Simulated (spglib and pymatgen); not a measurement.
# PtSeS structure problem

```
CELL_PARAMETERS angstrom
      3.68248     0.00000     0.00000
     -1.84124     3.18912     0.00000
      0.00000     0.00000     5.42638
ATOMIC_POSITIONS crystal
  Pt 0.33333 0.66667 0.00807
  Se 0.00000 0.00000 0.76167
  S  0.66667 0.33333 0.23026
```

Question: Compute the reciprocal basis b1, b2, b3 (a_i·b_j = 2π δ_ij).

Answer: rows in 1/Å:
```
1.7062  0.9851  0.0000
0.0000  1.9702  0.0000
0.0000  0.0000  1.1579
```

Zone volume 3.892 Å⁻³.

Question: How many irreducible k-points remain of a Γ-centred 10×10×6 mesh, with time reversal?

Answer: 72 of 600.

Question: Which high-symmetry points and path would a band plot use?

Answer: This is not unique; one that fits is the path of Hinuma et al. (seekpath, lattice type hP2): Γ–M, M–K, K–Γ, Γ–A, A–L, L–H, H–A, L–M, H–K.

| point | k1 | k2 | k3 |
|---|---|---|---|
| Γ | 0.0000 | 0.0000 | 0.0000 |
| M | 0.5000 | 0.0000 | 0.0000 |
| K | 0.3333 | 0.3333 | 0.0000 |
| A | 0.0000 | 0.0000 | 0.5000 |
| L | 0.5000 | 0.0000 | 0.5000 |
| H | 0.3333 | 0.3333 | 0.5000 |

Structure: Materials Project mp-1219720, relaxed with DFT. By spglib and pymatgen, symprec 0.01 Å.
